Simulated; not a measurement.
# V2CCl2 MXene bilayer (AB) in a perpendicular field

What dipole does a perpendicular field induce in the V2CCl2 MXene bilayer (AB)? A positive field points along +c.

Program: an electronic-structure code. Level of theory: plane-wave DFT, PBE-D3(BJ), built-in PAW, in the first sound run; inputs show where later runs differ. Results are calculated unless marked as measured.

## (1) Set-up

The cell holds 10 atoms: 4 Cl, 4 V and 2 C. Its edges and angles: a = 3.012 Å, b = 3.012 Å, c = 59.953 Å, α = 90.0°, β = 90.0°, γ = 120.0°. Regions: layer 1: V2CCl2 MXene, 5 atoms (2 Cl, 2 V and 1 C); layer 2: V2CCl2 MXene, 5 atoms (2 Cl, 2 V and 1 C). Vacuum lies along c.

## (2) Relaxation

The starting cell is a guess, so the in-plane lattice and the atoms are relaxed first, with the slab cut off from its images along the normal.

Input file input.yaml:

```yaml
crystal:
  lattice:
    - [3.012152, 0.0, 0.0]
    - [-1.506076, 2.6086001521, 0.0]
    - [0.0, 0.0, 59.9525513908]
  atoms:
    - { symbol: Cl, position: [0.3333333333, 0.6666666667, 0.3794667528] }
    - { symbol: V, position: [0.6666666667, 0.3333333333, 0.4069822277], spin: 2.0 }
    - { symbol: C, position: [0.0, 0.0, 0.426806487] }
    - { symbol: V, position: [0.3333333333, 0.6666666667, 0.4466307464], spin: 2.0 }
    - { symbol: Cl, position: [0.6666666667, 0.3333333333, 0.4741462212] }
    - { symbol: Cl, position: [0.6666666667, 0.3333333333, 0.5258537788] }
    - { symbol: V, position: [0.0, 0.0, 0.5533692536], spin: 2.0 }
    - { symbol: C, position: [0.3333333333, 0.6666666667, 0.573193513] }
    - { symbol: V, position: [0.6666666667, 0.3333333333, 0.5930177723], spin: 2.0 }
    - { symbol: Cl, position: [0.0, 0.0, 0.6205332472] }
  periodic: [true, true, false]
magnetization:
  spin_polarized: true
kpoints:
  mp_grid: { grid: [12, 12, 1] }
hamiltonian:
  xc: pbe
  dispersion: d3bj
scf:
  occupations: { method: fermi_dirac, width: 0.05 }
  convergence: { dr2_threshold: 1.0e-09 }
relax:
  f_tol: 0.004
  max_steps: 90
  cell: {}
output:
  write_potential: true
  write_density: true
  volumetric_format: npy
```

On the command line:

```
$ dft run input.yaml --threads 4 --pin off --max-ram 6144MiB --backend cpu --events-out ev --progress --plain --runs-dir out
```

Numbers of over 12 decimals in the logs are rounded to 6 here.

Log:

```text
Warning: relax.cell: scf.convergence.dr2_threshold = 1e-9 eV is looser than the 1.6724442097e-10 eV advised for a relaxation that steers and ends on the stress (1e-10 eV for each atom of the cell: 10, times the square of relax.cell.stress_2d_tol = 0.05 N/m over 24.5 Å (the atoms' height at the walk's start and 5 Å past either face), 2.045e-2 GPa, over a crystal's default 0.05). What an SCF threshold leaves in a stress goes as its square root, and in the free energy as the threshold itself, and one threshold admits the most on a small cell: [figures from the program's tests cut] Set scf.convergence.dr2_threshold to 1.6724442097e-10 eV or tighter. [rest of the remark cut]
Engine: dft, x86_64-unknown-linux-gnu
Pseudopotentials: kind: paw
Pseudopotential: Cl, paw, valence charge 7, recommended cutoff 420 eV (normal), Cl.paw
Pseudopotential: V, paw, valence charge 13, recommended cutoff 420 eV (normal), V.paw
Pseudopotential: C, paw, valence charge 4, recommended cutoff 420 eV (normal), C.paw
Functional definition: PBE
  parameter kappa = 0.804
  parameter beta = 0.066725
  exchange = pbe_x(kappa = kappa, mu = beta*pi^2/3)
  correlation = pbe_c(beta = beta)
Crystal: 10 atoms, lattice volume = 471.077 Å³
Basis set: ecut = 420 eV, 8889 PW (Γ), exchange–correlation on 48×48×810 points (8 copies of the dense FFT grid, shifted against one another)
Bands: 58, of which v1, the nominal top of the filled ones, is band 44 counted from 1 (43 counted from 0)
Symmetry: 12 space group operations
Space group: P-3m1 (ITA 164), of the structure as read, at distance tolerance 7.8e-5 Å
Magnetic group: BNS 164.85 (UNI 1315), of the structure as read, at distance tolerance 7.8e-5 Å
k-points: 19 of 144
Non-local potential: Cl, projectors of the file, l = 0: 2, l = 1: 2, l = 2: 2
Non-local potential: V, projectors of the file, l = 0: 3, l = 1: 2, l = 2: 3, l = 3: 1
Non-local potential: C, projectors of the file, l = 0: 2, l = 1: 2, l = 2: 1
PAW form: soft (Blöchl's): semilocal exchange-correlation on the pseudo side does not see the compensation charge
PAW one-centre angular grid: Cl, 110 points (default); XC on 64 Gauss nodes
PAW one-centre angular grid: V, 590 points (default); XC on 64 Gauss nodes
PAW one-centre angular grid: C, 110 points (default); XC on 64 Gauss nodes
Initial density: superposition of atomic densities (neutral atoms: chi_scale 0, normalization atom)
Starting moments: Σ|m| = 8 μB on 4 of 10 sites
Initial wavefunctions: pseudopotential atomic-orbital guess
Functional: x = pbe(κ = 0.804, μ = 0.219515), c = pbe(β = 0.066725)
SCF iter   1: F=—  HF=-16487.985981 eV  |F-HF|=—  |Δ(HF+E_count)|=         —  Δρ=4.19e-2 (↑4.19e-2 ↓2.94e-2)  dr2=4.54e1  dr2_m=1.43e0  M=4.796 μB ∫|m|=5.540 μB  β_m=0.30  ethr=3.10e-3  ⟨swp⟩=16.3  Hψ=15141  notcnv=0
Mixer restart at iter 1: flushing history
preconditioner: auto → LDOS  [metal: Δε(μ)=0.004 eV  Ē_g=9.132 eV  σ=0.050 eV  W_gap=0.02  n_scr=38 (ndim 8)  ℏωp=12.8 eV  f_vac=0.701  D(μ)=5.41/eV (n_scr^D=26)]
spin=Collinear: LDOS preconditioning applied to the charge; magnetization (m = ρ↑ − ρ↓) channel mixes plain (no charge-response kernel on spin).
SCF iter   2: F=—  HF=-16481.273968 eV  |F-HF|=—  |Δ(HF+E_count)|=    6.71e0  Δρ=2.51e-2 (↑2.51e-2 ↓1.74e-2)  dr2=1.25e1  dr2_m=7.48e-1  M=4.681 μB ∫|m|=5.306 μB  β_m=0.48  ethr=3.10e-3  ⟨swp⟩=3.7  Hψ=4406  notcnv=0  defer=121
SCF iter   3: F=—  HF=-16479.303430 eV  |F-HF|=—  |Δ(HF+E_count)|=    1.97e0  Δρ=7.53e-3 (↑7.53e-3 ↓6.97e-3)  dr2=9.74e-2  dr2_m=1.96e-1  M=4.132 μB ∫|m|=4.669 μB  β_m=0.62  ethr=3.10e-3  ⟨swp⟩=4.0  Hψ=4843  notcnv=0  defer=99
SCF iter   4: F=—  HF=-16480.656145 eV  |F-HF|=—  |Δ(HF+E_count)|=         —  Δρ=2.21e-2 (↑2.21e-2 ↓1.80e-2)  dr2=1.52e-1  dr2_m=1.72e0  M=1.386 μB ∫|m|=1.820 μB  β_m=1.00  ethr=1.11e-4  ⟨swp⟩=4.3  Hψ=6046  notcnv=0  defer=84  κ⁻¹=2.9e-3(r=2)
SCF iter   5: F=—  HF=-16480.160771 eV  |F-HF|=—  |Δ(HF+E_count)|=   4.95e-1  Δρ=2.37e-3 (↑2.23e-3 ↓2.37e-3)  dr2=6.05e-2  dr2_m=1.17e-2  M=1.236 μB ∫|m|=1.392 μB  β_m=0.62  ethr=5.68e-5  ⟨swp⟩=3.9  Hψ=5700  notcnv=0  defer=84
SCF iter   6: F=—  HF=-16480.156395 eV  |F-HF|=—  |Δ(HF+E_count)|=   4.38e-3  Δρ=1.78e-3 (↑1.78e-3 ↓4.89e-4)  dr2=3.61e-2  dr2_m=3.75e-3  M=1.147 μB ∫|m|=1.254 μB  β_m=0.63  ethr=5.68e-5  ⟨swp⟩=4.7  Hψ=5326  notcnv=0  defer=25
SCF iter   7: F=—  HF=-16480.161645 eV  |F-HF|=—  |Δ(HF+E_count)|=   5.25e-3  Δρ=6.73e-4 (↑6.73e-4 ↓3.81e-4)  dr2=3.85e-3  dr2_m=8.46e-4  M=1.113 μB ∫|m|=1.194 μB  β_m=0.64  ethr=4.10e-5  ⟨swp⟩=2.9  Hψ=4204  notcnv=0  defer=25
SCF iter   8: F=—  HF=-16480.163404 eV  |F-HF|=—  |Δ(HF+E_count)|=   1.76e-3  Δρ=3.73e-4 (↑1.50e-4 ↓3.73e-4)  dr2=9.51e-4  dr2_m=1.55e-4  M=1.065 μB ∫|m|=1.125 μB  β_m=0.56  ethr=4.38e-6  ⟨swp⟩=3.1  Hψ=4485  notcnv=0  defer=25
SCF iter   9: F=—  HF=-16480.163377 eV  |F-HF|=—  |Δ(HF+E_count)|=   2.67e-5  Δρ=2.68e-4 (↑1.63e-4 ↓2.68e-4)  dr2=4.46e-4  dr2_m=1.45e-4  M=1.042 μB ∫|m|=1.096 μB  β_m=0.78  ethr=1.08e-6  ⟨swp⟩=2.5  Hψ=3451  notcnv=0  defer=25
SCF iter  10: F=—  HF=-16480.163524 eV  |F-HF|=—  |Δ(HF+E_count)|=   1.47e-4  Δρ=1.39e-4 (↑1.39e-4 ↓1.21e-4)  dr2=7.76e-5  dr2_m=6.44e-5  M=1.005 μB ∫|m|=1.053 μB  β_m=0.83  ethr=5.07e-7  ⟨swp⟩=2.8  Hψ=4325  notcnv=0  defer=25
SCF iter  11: F=—  HF=-16480.163523 eV  |F-HF|=—  |Δ(HF+E_count)|=   1.18e-6  Δρ=1.17e-4 (↑1.14e-4 ↓1.17e-4)  dr2=3.17e-5  dr2_m=5.21e-5  M=1.008 μB ∫|m|=1.060 μB  β_m=0.92  ethr=8.82e-8  ⟨swp⟩=3.5  Hψ=5070  notcnv=0  defer=25
SCF iter  12: F=—  HF=-16480.163535 eV  |F-HF|=—  |Δ(HF+E_count)|=   1.22e-5  Δρ=1.14e-4 (↑1.14e-4 ↓1.14e-4)  dr2=9.78e-6  dr2_m=5.45e-5  M=1.011 μB ∫|m|=1.064 μB  β_m=0.96  ethr=3.61e-8  ⟨swp⟩=3.1  Hψ=4721  notcnv=0  defer=25
SCF iter  13: F=—  HF=-16480.163545 eV  |F-HF|=—  |Δ(HF+E_count)|=   9.96e-6  Δρ=1.23e-4 (↑1.23e-4 ↓1.17e-4)  dr2=5.80e-7  dr2_m=6.21e-5  M=1.011 μB ∫|m|=1.064 μB  β_m=0.53  ethr=1.11e-8  ⟨swp⟩=2.7  Hψ=4009  notcnv=0  defer=25
SCF iter  14: F=-16480.163549 eV  HF=-16480.163567 eV  |F-HF|=1.81e-5  |Δ(HF+E_count)|=   2.19e-5  Δρ=1.39e-4 (↑1.39e-4 ↓1.30e-4)  dr2=9.17e-6  dr2_m=7.64e-5  M=1.011 μB ∫|m|=1.064 μB  β_m=0.33  ethr=6.59e-10  ⟨swp⟩=4.6  Hψ=6170  notcnv=0  defer=25
SCF iter  15: F=-16480.163574 eV  HF=-16480.163591 eV  |F-HF|=1.67e-5  |Δ(HF+E_count)|=   2.36e-5  Δρ=1.52e-4 (↑1.52e-4 ↓1.43e-4)  dr2=4.27e-6  dr2_m=9.33e-5  M=1.010 μB ∫|m|=1.063 μB  β_m=0.48  ethr=6.59e-10  ⟨swp⟩=4.0  Hψ=5439  notcnv=0  defer=25
[...]
iter 1 solved again at ethr=5.38e-8 eV; its pass at ethr=3.10e-3 eV (dr2=4.74e-5 eV) is discarded
SCF iter   1: F=—  HF=-16481.831007 eV  |F-HF|=—  |Δ(HF+E_count)|=         —  Δρ=3.80e-6 (↑3.80e-6 ↓3.79e-6)  dr2=1.60e-8  dr2_m=2.68e-11  M=-0.000 μB ∫|m|=0.000 μB  β_m=0.65  ethr=5.38e-8  ⟨swp⟩=6.9  Hψ=25930  notcnv=0
preconditioner: auto → LDOS  [metal: Δε(μ)=0.054 eV  Ē_g=8.181 eV  σ=0.050 eV  W_gap=0.26  n_scr=34 (ndim 8)  ℏωp=12.3 eV  f_vac=0.713  D(μ)=5.18/eV (n_scr^D=24)]
spin=Collinear: LDOS preconditioning applied to the charge; magnetization (m = ρ↑ − ρ↓) channel mixes plain (no charge-response kernel on spin).
SCF iter   2: F=—  HF=-16481.831126 eV  |F-HF|=—  |Δ(HF+E_count)|=   1.18e-4  Δρ=1.35e-6 (↑1.35e-6 ↓1.34e-6)  dr2=3.99e-9  dr2_m=1.49e-11  M=-0.000 μB ∫|m|=0.000 μB  β_m=0.60  ethr=1.82e-11  ⟨swp⟩=5.1  Hψ=7492  notcnv=0
SCF iter   3: F=—  HF=-16481.831156 eV  |F-HF|=—  |Δ(HF+E_count)|=   2.99e-5  Δρ=1.98e-7 (↑1.98e-7 ↓1.73e-7)  dr2=3.02e-10  dr2_m=7.15e-12  M=-0.000 μB ∫|m|=0.000 μB  β_m=0.57  ethr=4.54e-12  ⟨swp⟩=3.7  Hψ=4222  notcnv=0
iter 4 met the thresholds in force, and the SCF goes on: an eigenvalue changes by 0.48 meV, over its tolerance of 0.05 meV (output.eigenvalues, Limitations)
SCF iter   4: F=-16481.831157 eV  HF=-16481.831157 eV  |F-HF|=1.69e-8  |Δ(HF+E_count)|=   1.62e-6  Δρ=7.50e-8 (↑7.50e-8 ↓4.43e-8)  dr2=3.47e-11  dr2_m=1.69e-12  M=-0.000 μB ∫|m|=0.000 μB  β_m=0.67  ethr=1.00e-12  ⟨swp⟩=13.4  Hψ=17097  notcnv=0
iter 5 met the thresholds in force, and the SCF goes on: an eigenvalue changes by 0.40 meV, over its tolerance of 0.05 meV (output.eigenvalues, Limitations)
SCF iter   5: F=-16481.831157 eV  HF=-16481.831157 eV  |F-HF|=1.64e-8  |Δ(HF+E_count)|=   2.35e-9  Δρ=2.46e-8 (↑2.46e-8 ↓1.99e-8)  dr2=2.87e-12  dr2_m=7.89e-13  M=-0.000 μB ∫|m|=0.000 μB  β_m=1.00  ethr=1.00e-12  ⟨swp⟩=6.4  Hψ=11081  notcnv=0
Mixer restart at iter 5: flushing history
SCF iter   6: F=-16481.831157 eV  HF=-16481.831157 eV  |F-HF|=5.82e-10  |Δ(HF+E_count)|=   1.55e-8  Δρ=3.01e-8 (↑3.01e-8 ↓1.88e-8)  dr2=1.76e-11  dr2_m=3.27e-13  M=-0.000 μB ∫|m|=0.000 μB  ethr=1.00e-12  ⟨swp⟩=6.6  Hψ=10914  notcnv=0
the starting moments were not kept: the SCF closed with an absolute magnetisation of 4.8e-6 μB, where they sum to 8 μB in size (4 sites). That is at most 0.1 of that sum. Measured as dr2_m measures the in/out step, that magnetisation stands 4.9e-12 eV from none, at or under the dr2_threshold of 1.0e-9 eV: it is no larger than a step whose dr2_m would equal this threshold.
SCF 11 converged in 6 iterations: F = -16481.831157 eV  dr2 = 1.76e-11
relax step  11: F+E_penalty+E_count = -16481.83115715 eV  Δ(F+E_penalty+E_count) = -1.448e-4 eV  max|allowed force component| = 1.867e-3 eV/Å  Δτ_max = 0.0000 Å  P = +0.002 N/m  Ω = 509.742 Å³  fix = [c, alpha, beta]  reactions: c +0.000 N/m  stress off target by 2.25e-3 N/m on what of the cell is left free  SCF on the basis re-selected at this cell (its energy is not comparable with the rows above)  (6 SCF iters)
basis re-selected at this cell: Δ(F+E_penalty+E_count) = -1.448e-4 eV, ΔP = -0.000 N/m vs the last step (what re-selecting the basis moved, of the pressure what is left beyond the Pulay correction that the steps carried, after the strain that the cell walked since its last selection, with what the two solves' SCF thresholds leave and, on support functions, any second-order correction that the steps lacked; it is no m [...]
SCF converged after 6 iterations
an eigenvalue changed by more than its tolerance at an iteration that met the thresholds in force, so the SCF went on 2 times, its first undamped step at iteration 5: the last check found none over its tolerance
Magnetization: -0.0000 μB (44.0000 up, 44.0000 down)
Absolute magnetization: 0.0000 μB (∫|ρ↑−ρ↓|, with the PAW one-centre terms)
Spin contamination: 0.0000 ħ² per cell (⟨S²⟩ above its minimum at these occupations)
Per-site moments (μB) at R_I (Å): [(-1.2253818849354127e-8, 1.017022), (-9.533672222070501e-7, 0.845426), (1.0939236459446273e-7, 0.845426), (-8.012678031611488e-7, 0.845656), (-6.009819591621315e-9, 1.015770), (-6.009819526127009e-9, 1.015770), (-8.012678028823832e-7, 0.845656), (1.0939236457949242e-7, 0.845426), (-9.533672221029881e-7, 0.845426), (-1.2253818826896443e-8, 1.017022)]
Free energy (F): -16481.831157 eV
Harris-Foulkes:  -16481.831157 eV  (|F-HF|=5.82e-10)
Internal energy: -16481.787703 eV  (E = F + TS)
E sigma→0 (E₀):  -16481.809430 eV
Entropy (-TS):   -0.043455 eV (-4.345 meV/atom)
Fermi energy:    -4.526382 eV
--- Per-component energies (eV) ---
  E_band       = -2216.846218
  E_kinetic    = 2178.111238
  E_local      = -800865.068258  (includes V_loc(G=0)·N_el)
  E_nonlocal   = -18.118391
  E_hartree    = 399276.429943
  E_xc         = -1051.551270
  E_vxc        = -1275.960195  (∫ρ·V_xc dr)
  E_paw        = -7284.457274  (= ΣΔE_a)
  E_vpaw       = -788.671003  (= ΣTr[D̂ρ^β])
  E_aug_tail   = 0.001408  (compensation charges beyond the density's cutoff)
  E_ewald      = 391286.203421
  E_disp       = -3.338519  (pairwise vdW)
  E_smearing   = -0.043455  (= −TS)
  E_closure    = -0.000000  (closes the sum)
  Σ components = -16481.831157   (vs F -16481.831157, Δ=0.00e0)
--- Forces (eV/Å), atoms counted from 1 ---
  atom   1  Cl    -0.00000000     0.00000000     0.00165825
  atom   2  V      0.00000000    -0.00000000    -0.00072403
  atom   3  C     -0.00000000     0.00000000     0.00046923
  atom   4  V      0.00000000     0.00000000     0.00012315
  atom   5  Cl     0.00000000     0.00000000    -0.00186744
  atom   6  Cl     0.00000000     0.00000000     0.00186744
  atom   7  V      0.00000000    -0.00000000    -0.00012315
  atom   8  C     -0.00000000    -0.00000000    -0.00046923
  atom   9  V     -0.00000000     0.00000000     0.00072403
  atom  10  Cl    -0.00000000     0.00000000    -0.00165825
  max |Σ_I F_I| component: 7.08e-18 eV/Å
--- 2D stress c σ (N/m, compression-positive) ---
        0.002248      -0.000000       0.000000
       -0.000000       0.002248      -0.000000
        0.000000      -0.000000       0.000000
  P = ½ c Tr σ = 0.0022 N/m
--- Band table (eV; the first three rows and the last of 38) ---
  k-point 0 ↑: bands = [... 40 lower, -5.9528, -5.9528, -5.9527, -5.9527, -4.6551, -4.6370, -3.7770, -3.7770, ... 10 higher]
  k-point 1 ↑: bands = [... 40 lower, -5.9223, -5.9180, -5.7509, -5.7465, -4.6392, -4.6150, -3.9056, -3.8689, ... 10 higher]
  k-point 2 ↑: bands = [... 40 lower, -6.1248, -6.1163, -5.4051, -5.3986, -4.6084, -4.5705, -4.0834, -3.9984, ... 10 higher]
  k-point 18 ↓: bands = [... 40 lower, -5.1486, -5.1486, -4.9623, -4.9202, -4.9202, -4.8743, -3.5077, -3.4859, ... 10 higher]
  the weakly bound empty levels are not read free of the cell's end (no_gap_told)
--- Relaxed structure (9 steps of the walk, 9 accepted, 2 SCFs on fresh bases) ---
  F+E_penalty+E_count = -16481.83115715 eV   max|allowed force component| = 1.867e-3 eV/Å   (the final SCF, on the basis selected at the relaxed cell)
  cell:  # Å, volume = 509.7423 Å³
    - [3.133330, 0, 0]
    - [-1.566665, 2.713544, 0]
    - [0, 0, 59.9525513908]
  atoms:
    - { symbol: Cl, position: [0.333333, 0.666667, 0.383544] }
    - { symbol: V, position: [0.666667, 0.333333, 0.411485] }
    - { symbol: C, position: [7.570145489615088e-18, 1.1102230246503587e-17, 0.427553] }
    - { symbol: V, position: [0.333333, 0.666667, 0.443640] }
    - { symbol: Cl, position: [0.666667, 0.333333, 0.471507] }
    - { symbol: Cl, position: [0.666667, 0.333333, 0.528493] }
    - { symbol: V, position: [1.2529728453229933e-17, 1.1102230246496526e-17, 0.556360] }
    - { symbol: C, position: [0.333333, 0.666667, 0.572447] }
    - { symbol: V, position: [0.666667, 0.333333, 0.588515] }
    - { symbol: Cl, position: [-3.08807342898762e-18, 1.11022302464963e-17, 0.616456] }
```

Wall time 3.1 min (4 threads of Intel Xeon Platinum 8559C (Emerald Rapids), shared host); peak memory 1.9 GiB; 12 min of CPU time.

The steps of the relaxation:

| step | energy less that of the first step (eV) | largest force component (eV/Å) | volume (Å³) |
| --- | --- | --- | --- |
| 1 | 0.0000 | 3.2237 | 471.08 |
| 2 | -1.5551 | 1.0115 | 501.28 |
| 3 | -1.6168 | 0.3879 | 507.08 |
| 4 | -1.6288 | 0.1516 | 512.81 |
| 5 | -1.6355 | 0.1060 | 510.87 |
| 6 | -1.6376 | 0.0201 | 508.68 |
| 7 | -1.6377 | 0.0038 | 509.01 |
| 8 | -1.6377 | 0.0007 | 509.06 |
| 9* | -1.6501 | 0.0015 | 509.06 |
| 10 | -1.6501 | 0.0019 | 509.74 |
| 11* | -1.6502 | 0.0019 | 509.74 |

Relaxation steps marked * repeat the geometry before them on a plane-wave basis chosen anew for their cell, so energy and pressure can jump there.

The run keeps the 12 symmetry operations that it works with, so distortions that break them were not tested.

| cell as run | before | after | change |
| --- | --- | --- | --- |
| a (Å) | 3.012 | 3.133 | +4.0 % |
| b (Å) | 3.012 | 3.133 | +4.0 % |

The atoms that moved most (Å, along periodic axes as changes of fractional coordinates times the final cell, across vacuum about the mean position):

| atom | dx | dy | dz | length |
| --- | --- | --- | --- | --- |
| V9 | 0.000 | 0.000 | -0.270 | 0.270 |
| V2 | 0.000 | 0.000 | 0.270 | 0.270 |
| Cl1 | 0.000 | 0.000 | 0.244 | 0.244 |
| Cl10 | 0.000 | 0.000 | -0.244 | 0.244 |
| V4 | 0.000 | 0.000 | -0.179 | 0.179 |
| V7 | 0.000 | 0.000 | 0.179 | 0.179 |
| Cl5 | 0.000 | 0.000 | -0.158 | 0.158 |
| Cl6 | 0.000 | 0.000 | 0.158 | 0.158 |

Numbers from this step:

```yaml
energy_at_zero_smearing: -16481.8094 eV
```

The lattice constant a goes from 3.012 to 3.133 Å.

(Part 1 of 3 ends here.)

[Logs are printed without paths, hosts, clocks, repeated set-up lines and the standing remarks that a program may print on its own settings, such as how far it seeks lower states.]

[Hosts, paths, dates, database ids (printed as entryN), source tags and the programs' standing remarks are cut or masked in the printed files.]

[Maps of the electrostatic potential energy from the program leave out the sawtooth potential of an applied field or a dipole correction, so their vacuum need not be flat; planar profiles and work functions include it.]
